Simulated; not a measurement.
Pair distribution function (total) of Al (fcc), cell Al108, started from the crystal [in the run: it stayed crystalline; mean temperature 750 K (target 780 K); density 2.54 g/cm³, volume +6 % from the start crystal's; mean pressure -0.5 GPa against a target of 0; one k-point, which a denser mesh shifts by 0.1 GPa in pressure and 0.05 eV/Å in forces], from MD at 750 K. All values below come from PBE (plane waves, PAW). Volume per atom 17.65 Å³, mean pressure -0.5 GPa.

```
r (Å) | g(r)
     1.86 |  0.00
     1.90 |  0.00
     1.94 |  0.00
     1.98 |  0.00
     2.02 |  0.00
     2.06 |  0.00
     2.10 |  0.00
     2.14 |  0.00
     2.18 |  0.00
     2.22 |  0.00
     2.26 |  0.00
     2.30 |  0.00
     2.34 |  0.00
     2.38 |  0.01
     2.42 |  0.04
     2.46 | # 0.12
     2.50 | ## 0.27
     2.54 | #### 0.54
     2.58 | ####### 0.95
     2.62 | ########### 1.48
     2.66 | ############### 2.03
     2.70 | ################### 2.64
     2.74 | ######################## 3.23
     2.78 | ########################### 3.63
     2.82 | ############################# 3.94
     2.86 | ############################## 4.10
     2.90 | ############################# 4.02
     2.94 | ########################### 3.71
     2.98 | ######################### 3.37
     3.02 | ###################### 2.99
     3.06 | ################## 2.52
     3.10 | ################ 2.16
     3.14 | ############# 1.77
     3.18 | ########### 1.44
     3.22 | ######### 1.17
     3.26 | ####### 0.89
     3.30 | ##### 0.68
     3.34 | #### 0.52
     3.38 | ### 0.36
     3.42 | ## 0.29
     3.46 | ## 0.22
     3.50 | # 0.16
     3.54 | # 0.14
     3.58 | # 0.13
     3.62 | # 0.14
     3.66 | # 0.16
     3.70 | # 0.19
     3.74 | ## 0.24
     3.78 | ## 0.32
     3.82 | ### 0.35
     3.86 | ### 0.43
     3.90 | #### 0.53
     3.94 | ##### 0.62
     3.98 | ##### 0.68
     4.02 | ###### 0.75
     4.06 | ###### 0.79
     4.10 | ###### 0.80
     4.14 | ###### 0.81
     4.18 | ###### 0.80
     4.22 | ###### 0.76
     4.26 | ##### 0.69
     4.30 | ##### 0.64
     4.34 | #### 0.57
     4.38 | #### 0.49
     4.42 | ### 0.44
     4.46 | ### 0.42
     4.50 | ### 0.38
     4.54 | ### 0.40
     4.58 | ### 0.45
     4.62 | #### 0.52
     4.66 | ##### 0.68
     4.70 | ###### 0.84
     4.74 | ####### 1.02
     4.78 | ######### 1.22
     4.82 | ########## 1.43
     4.86 | ############ 1.64
     4.90 | ############## 1.85
     4.94 | ############### 2.00
     4.98 | ############### 2.12
     5.02 | ################ 2.14
     5.06 | ################ 2.15
     5.10 | ################ 2.13
     5.14 | ############## 1.95
     5.18 | ############# 1.84
     5.22 | ############ 1.70
     5.26 | ########### 1.46
     5.30 | ########## 1.31
     5.34 | ######## 1.11
     5.38 | ####### 0.97
     5.42 | ###### 0.87
```

Q: From these data, give where the first shell ends and the number of neighbours in it.

A: first minimum near 3.6 Å (g down to about 0.13); 12.1 neighbours in the shell, from n = 4πρ∫r²g(r)dr.
